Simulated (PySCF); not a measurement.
Gas-phase reaction: 4 SnHCl3 ⇌ SnH2 + 3 SnCl4 + 2 H

Energies from PySCF (xtb for GFN2), thermal terms from the rigid-rotor harmonic-oscillator model, ideal gas at 1 bar. † marks an energy on the PBE0/def2-TZVP geometry and frequencies; other levels use their own. MP2 and CCSD(T) freeze the core. Open shells (unrestricted): H (multiplicity 2); the rest are closed-shell singlets. GFN2 has no spin-polarisation term. Sn: scalar-relativistic def2 core potential, no spin-orbit coupling. SnHCl3, SnH2: computed as isolated molecules; such fragments, hydroxides, amides, oligomers or adducts are transient or little studied in the gas. MP2 isn't extrapolated to the basis-set limit. CCSD(T) isn't extrapolated to the basis-set limit.

| level | ΔH°(298 K), kJ |
|---|---|
| CCSD(T)/def2-TZVPP† | 554 |
| GFN2-xTB | 498 |
| HF/def2-TZVP† | … |
| MP2/def2-SVP† | … |
| MP2/def2-TZVPP† | … |
| PBE/def2-SVP | 528 |
| PBE0/def2-SVP† | … |
| ωB97M-V/def2-TZVP† | 557 |

Task: Complete the blanks.

Result: 
- HF/def2-TZVP†, ΔH°(298 K), kJ: 463
- MP2/def2-SVP†, ΔH°(298 K), kJ: 510
- MP2/def2-TZVPP†, ΔH°(298 K), kJ: 530
- PBE0/def2-SVP†, ΔH°(298 K), kJ: 543
